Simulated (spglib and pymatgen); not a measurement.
AgIO₃ in Pbca

Space group Pbca (No. 61); a = 5.7148 Å, b = 5.9819 Å, c = 17.2487 Å, α = β = γ = 90.00°

| atom | site | symmetry | x | y | z |
|---|---|---|---|---|---|
| Ag | 8c | 1 | 0.0220 | 0.2095 | 0.4625 |
| I | 8c | 1 | 0.0077 | 0.1852 | 0.1651 |
| O | 8c | 1 | 0.1354 | 0.0959 | 0.0719 |
| O | 8c | 1 | 0.2490 | 0.3428 | 0.2080 |
| O | 8c | 1 | 0.3399 | 0.4151 | 0.3806 |

Q: Expand the sites to the full conventional cell.

A: 40 atoms, in fractional coordinates:

| atom | x | y | z |
|---|---|---|---|
| Ag | 0.0220 | 0.2095 | 0.4625 |
| Ag | 0.0220 | 0.2905 | 0.9625 |
| Ag | 0.4780 | 0.7095 | 0.4625 |
| Ag | 0.4780 | 0.7905 | 0.9625 |
| Ag | 0.5220 | 0.2095 | 0.0375 |
| Ag | 0.5220 | 0.2905 | 0.5375 |
| Ag | 0.9780 | 0.7095 | 0.0375 |
| Ag | 0.9780 | 0.7905 | 0.5375 |
| I | 0.0077 | 0.1852 | 0.1651 |
| I | 0.0077 | 0.3148 | 0.6651 |
| I | 0.4923 | 0.6852 | 0.1651 |
| I | 0.4923 | 0.8148 | 0.6651 |
| I | 0.5077 | 0.1852 | 0.3349 |
| I | 0.5077 | 0.3148 | 0.8349 |
| I | 0.9923 | 0.6852 | 0.3349 |
| I | 0.9923 | 0.8148 | 0.8349 |
| O | 0.1354 | 0.0959 | 0.0719 |
| O | 0.1354 | 0.4041 | 0.5719 |
| O | 0.3646 | 0.5959 | 0.0719 |
| O | 0.3646 | 0.9041 | 0.5719 |
| O | 0.6354 | 0.0959 | 0.4281 |
| O | 0.6354 | 0.4041 | 0.9281 |
| O | 0.8646 | 0.5959 | 0.4281 |
| O | 0.8646 | 0.9041 | 0.9281 |
| O | 0.2490 | 0.1572 | 0.7080 |
| O | 0.2490 | 0.3428 | 0.2080 |
| O | 0.2510 | 0.6572 | 0.7080 |
| O | 0.2510 | 0.8428 | 0.2080 |
| O | 0.7490 | 0.1572 | 0.7920 |
| O | 0.7490 | 0.3428 | 0.2920 |
| O | 0.7510 | 0.6572 | 0.7920 |
| O | 0.7510 | 0.8428 | 0.2920 |
| O | 0.1601 | 0.5849 | 0.8806 |
| O | 0.1601 | 0.9151 | 0.3806 |
| O | 0.3399 | 0.0849 | 0.8806 |
| O | 0.3399 | 0.4151 | 0.3806 |
| O | 0.6601 | 0.5849 | 0.6194 |
| O | 0.6601 | 0.9151 | 0.1194 |
| O | 0.8399 | 0.0849 | 0.6194 |
| O | 0.8399 | 0.4151 | 0.1194 |

The structure is the DFT-relaxed one (GGA, GGA+U or r2SCAN) of Materials Project entry mp-1202188. Worked out with spglib and pymatgen to 0.01 Å.
